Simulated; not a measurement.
C$_{2}$H$_{2}$ (SMILES [C]=C), singlet, geometry from GFN2-xTB, with bond 2-1 at 1.8 times its length; CASSCF(2,3)/cc-pVDZ run with an electronic-structure code.

The program was given this input:
Input for the program:
```yaml
crystal:
  periodic: [false, false, false]
  atoms:
    - {symbol: C, position_ang: [-0.42041092, 0.04841088, 0.19204687]}
    - {symbol: C, position_ang: [1.66895600, -0.19218254, -0.76239166]}
    - {symbol: H, position_ang: [-0.63315178, 0.74070064, 0.99469091]}
    - {symbol: H, position_ang: [-1.28647360, -0.51965318, -0.11779160]}
basis:
  gaussian:
    orbitals: cc-pVDZ
hamiltonian:
  xc: hf
magnetization: {spin_polarized: false}
correlation: {active_space: {window: {electrons: 2, orbitals: 3}}}
```

It wrote (shortened):

```
Functional definition: HF
352 factors; integrals over basis functions are off by at most 1.7e-3 eV
mean field evaluation 1: about -2068.9112 eV, gradient 4.8e1 eV
mean field evaluation 2: about -2068.9117 eV, gradient 4.8e1 eV
mean field evaluation 4: about -2077.6533 eV, gradient 3.1e1 eV
mean field evaluation 8: about -2081.2504 eV, gradient 4.9e0 eV
mean field evaluation 16: about -2081.7891 eV, gradient 1.6e-3 eV
mean field evaluation 32: about -2081.4102 eV, gradient 7.8e-4 eV
mean field evaluation 64: about -2081.4096 eV, gradient 2.4e-6 eV
mean field -2081.78908084 eV, -76.5043376336 hartree, gradient 2.5e-6 eV, S^2 0.000000; 8 other end points of the search recorded, 0 dependent functions left out
reference -2081.78908084 eV, -76.5043376336 hartree; 7, 7 occupied and 31, 31 virtual orbitals, 352 factors
state -2082.68835850 eV, -76.5373854779 hartree
2 active orbitals were swapped for others, from the solution at -2082.52410781 eV, -76.5313493766 hartree to that at -2082.68835850 eV, -76.5373854779 hartree; typed "places" are swapped only where nearly empty or full, and so, without "given_window_search", are "orbital_numbers", "shells" and a window whose orbitals a file names under [Active]
Total energy: -2082.68835850 eV, -76.5373854779 hartree
```
